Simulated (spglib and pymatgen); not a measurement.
**GdS2 in P4/nmm**

```cif
data_Gd2S4
_chemical_formula_sum 'Gd2 S4'
_space_group_name_H-M_alt 'P4/nmm :1'
_space_group_IT_number 129
_space_group_name_Hall 'P 4ab 2ab -1ab'
_cell_length_a 3.89231
_cell_length_b 3.89231
_cell_length_c 8.02629
_cell_angle_alpha 90.000
_cell_angle_beta 90.000
_cell_angle_gamma 90.000
loop_
_space_group_symop_operation_xyz
  'x, y, z'
  '-y+1/2, x+1/2, z'
  '-x, -y, z'
  'y+1/2, -x+1/2, z'
  'x+1/2, -y+1/2, -z'
  '-y, -x, -z'
  '-x+1/2, y+1/2, -z'
  'y, x, -z'
  '-x+1/2, -y+1/2, -z'
  'y, -x, -z'
  'x+1/2, y+1/2, -z'
  '-y, x, -z'
  '-x, y, z'
  'y+1/2, x+1/2, z'
  'x, -y, z'
  '-y+1/2, -x+1/2, z'
loop_
_atom_site_label
_atom_site_type_symbol
_atom_site_symmetry_multiplicity
_atom_site_Wyckoff_symbol
_atom_site_fract_x
_atom_site_fract_y
_atom_site_fract_z
_atom_site_occupancy
Gd1 Gd 2 c 0.50000 0.00000 0.27418 1
S1 S 2 a 0.00000 0.00000 0.00000 1
S2 S 2 c 0.00000 0.50000 0.36707 1
```

### Question
Describe the stacking of atomic layers parallel to (110) and the surface mesh of an ideal cut.

### Answer
Surface mesh 5.505 Å × 8.026 Å, angle 90.0°, area 44.18 Å². The stacking repeats (up to a lateral shift) every 2.752 Å. Layers (atoms within 0.1 Å grouped), per mesh:

```tsv
layer	height (Å)	atoms	gap to next (Å)
1	0.00	Gd2 S2	1.38
2	1.38	S2	1.38
```

Structure: Materials Project mp-1018706, relaxed with DFT. Analysis: spglib and pymatgen, 0.01 Å.
